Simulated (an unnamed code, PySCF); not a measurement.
Reaction (SMILES): N#CC#N + H+ -> N#CC#[NH+]
Structures are relaxed separately at B3LYP-D3(BJ)/def2-TZVP in the unnamed code. Unstable Hartree-Fock reference: N#CC#N, N#CC#[NH+].
Geometry of the first species:
```xyz
4

N      0.0000     0.0000    -1.8403
C      0.0000     0.0000    -0.6880
C      0.0000     0.0000     0.6880
N      0.0000     0.0000     1.8403
```

Property: proton affinity (enthalpy at 298 K, with B3LYP-D3(BJ) rigid-rotor harmonic-oscillator terms from PySCF), positive where the reaction releases energy, in eV. Correlated levels leave the core frozen unless marked. No spin-orbit coupling. No relativistic terms. CBS(X,Y): correlation extrapolated as X^-3; Hartree-Fock from the larger set.

```
level                                program  proton affinity (eV)
----------------------------  --------------  --------------------
revPBE-D4/def2-TZVPD         unnamed + dftd4                  6.92
BP86-D3(BJ)/def2-TZVPD         PySCF + dftd3                   [?]
r2SCAN-D3(BJ)/def2-TZVPD     unnamed + dftd3                  6.85
B3LYP/def2-TZVPD                     unnamed                  6.84
PBE0/def2-SVP                        unnamed                  6.92
r2SCAN0/def2-TZVPD                   unnamed                  6.81
PW6B95/def2-TZVPD                      PySCF                  6.84
HSE06-D4/def2-TZVPD          unnamed + dftd4                  6.85
SCS-MP2/cc-pwCVTZ                    unnamed                  6.81
CCSD(T)/CBS(cc-pVTZ,cc-pVQZ)         unnamed                   [?]
```

Fill in the missing entries.


- BP86-D3(BJ)/def2-TZVPD, proton affinity (eV): 6.89
- CCSD(T)/CBS(cc-pVTZ,cc-pVQZ), proton affinity (eV): 6.76
